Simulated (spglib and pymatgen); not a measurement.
BaSi9Rh2 structure problem

Input:

```xyz
24
Lattice="3.1315 -10.7691 0.0000 3.1315 10.7691 0.0000 -0.0316 0.0000 6.2784" Properties=species:S:1:pos:R:3 pbc="T T T"
Ba     3.1236     4.0255     1.5696
Ba     3.1078    -4.0255     4.7088
Si     3.1152    -7.3165     2.9879
Si     3.1162     7.3165     3.2905
Si     3.1320    -7.3165     0.1513
Si     3.0994     7.3165     6.1271
Si     1.7026    -3.4267     1.5514
Si     4.5288     3.4267     4.7270
Si     4.5446    -3.4267     1.5878
Si     1.6868     3.4267     4.6906
Si     0.7919    -0.9584     2.4423
Si     5.4396     0.9584     3.8361
Si     5.4554    -0.9584     0.6969
Si     0.7761     0.9584     5.5815
Si     3.9284     0.9541     0.6994
Si     2.3030    -0.9541     5.5790
Si     2.3188     0.9541     2.4398
Si     3.9126    -0.9541     3.8386
Si     3.1236    -5.3738     1.5696
Si     3.1078     5.3738     4.7088
Rh     3.1236    -9.2700     1.5696
Rh     3.1078     9.2700     4.7088
Rh     3.1236    -1.4689     1.5696
Rh     3.1078     1.4689     4.7088
```

Determine the space group and list the independent atoms.

Monoclinic, point group 2/m, Pearson symbol mS48; the primitive cell holds 24 atoms. Sites, in one of the equivalent choices of origin:

Space group C2/c (No. 15); a = 6.2630 Å, b = 21.5381 Å, c = 6.2785 Å, α = 90.00°, β = 90.29°, γ = 90.00°

| atom | site | symmetry | x | y | z |
|---|---|---|---|---|---|
| Ba | 4e | 2 | 0.0000 | 0.6869 | 0.2500 |
| Si | 8f | 1 | 0.0002 | 0.1603 | 0.0241 |
| Si | 8f | 1 | 0.2269 | 0.3409 | 0.2529 |
| Si | 8f | 1 | 0.3716 | 0.4555 | 0.1110 |
| Si | 8f | 1 | 0.1278 | 0.5443 | 0.1114 |
| Si | 4e | 2 | 0.0000 | 0.2505 | 0.2500 |
| Rh | 4e | 2 | 0.0000 | 0.0696 | 0.2500 |
| Rh | 4e | 2 | 0.0000 | 0.4318 | 0.2500 |

The structure is the DFT-relaxed one (GGA, GGA+U or r2SCAN) of Materials Project entry mp-1190822. Worked out with spglib and pymatgen to 0.01 Å.
